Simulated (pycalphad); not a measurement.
**Effect of Mn content in Mg-Mn-Al**

Source of the numbers: pycalphad with the COST 507 light-alloy database (1999); pressure 1 atm. The database dates from 1999; later assessments differ in places, in temperatures and in the compounds included. Phase fractions are per mole of atoms.

```json
[
 {"alloy": "Mg-0.359Mn-5.52Al (wt.%)", "liquidus (°C)": "641", "first solid": "β-Mn", "solidus (°C)": "551", "phases at 497 °C": "hcp 0.99, AL11MN4 0.01"},
 {"alloy": "Mg-0.4708Mn-5.517Al (wt.%)", "liquidus (°C)": "668", "first solid": "β-Mn", "solidus (°C)": "552", "phases at 497 °C": "hcp 0.99, AL11MN4 0.01"},
 {"alloy": "Mg-0.9392Mn-5.502Al (wt.%)", "liquidus (°C)": "?", "first solid": "β-Mn", "solidus (°C)": "?", "phases at 497 °C": "?"},
 {"alloy": "Mg-1.405Mn-5.488Al (wt.%)", "liquidus (°C)": "794", "first solid": "β-Mn", "solidus (°C)": "563", "phases at 497 °C": "hcp 0.98, AL11MN4 0.02, AL8MN5_D810 under 0.01"}
]
```

Q: What belongs in the gaps?

A: 
- Mg-0.9392Mn-5.502Al (wt.%), liquidus (°C): 743
- Mg-0.9392Mn-5.502Al (wt.%), solidus (°C): 558
- Mg-0.9392Mn-5.502Al (wt.%), phases at 497 °C: hcp 0.98, AL11MN4 0.02

Database names, with the compositions (at.%) that they take in these runs: AL8MN5_D810: Al 51-60 Mn 40-49; AL11MN4: Al 73 Mn 27.
